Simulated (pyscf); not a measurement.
5 gas-phase steps of one pattern: four-centre exchange on the singlet surface, Al–H + O–Si or Ga–H + O–Si broken and Al–O + H–Si or Ga–O + H–Si formed. Optimised with ωB97X-D3(BJ)/def2-SVP in PySCF. Electronic energies in kJ/mol, between the relaxed ends of the descent from the saddle (adducts or complexes of the species named), with the reactant end as zero; ΔE‡ and ΔE at ωB97X-D3(BJ)/def2-TZVP. Rows were drawn at random from the steps of this pattern with a verified saddle, stable references and a bound adduct at one end at least.

| row | step | ΔE | ΔE‡ |
|---|---|---|---|
| 1 | H₃C–AlH₂ + HO–SiH₃ → H₃C–AlH–OH + SiH₄ | +6.4 | 37.1 |
| 2 | AlH₃ + HO–SiH₃ → HO–AlH₂ + SiH₄ | +10.8 | ? |
| 3 | H₂Al–Cl + HO–SiH₃ -> HO–AlH–Cl + SiH₄ | +17.3 | 51.6 |
| 4 | Cl–GaH₂ + HO–SiH₃ → HO–GaH–Cl + SiH₄ | +67.4 | 93.0 |
| 5 | HO–GaH–OH + HO–SiH₃ → HO–Ga(OH)–OH + SiH₄ | +74.1 | 101.3 |

Task: Fit ΔE‡ = a + b·ΔE to the other rows and predict row 2.

Result: Over the 4 complete rows the means are +41.3 (ΔE) and 70.8 (ΔE‡); least squares gives b = 0.91 and a = 33.2 kJ/mol, with residuals of 1.8 kJ/mol (root mean square; largest 2.7, row 3). For row 2: 33.2 + 0.91 × (+10.8) = 43.0 kJ/mol. The computed barrier is 41.7 kJ/mol, 1.3 under the line. The line follows the complete rows closely. Each barrier is that of the saddle found. Elements up to Kr have no core potential and no relativistic terms here.
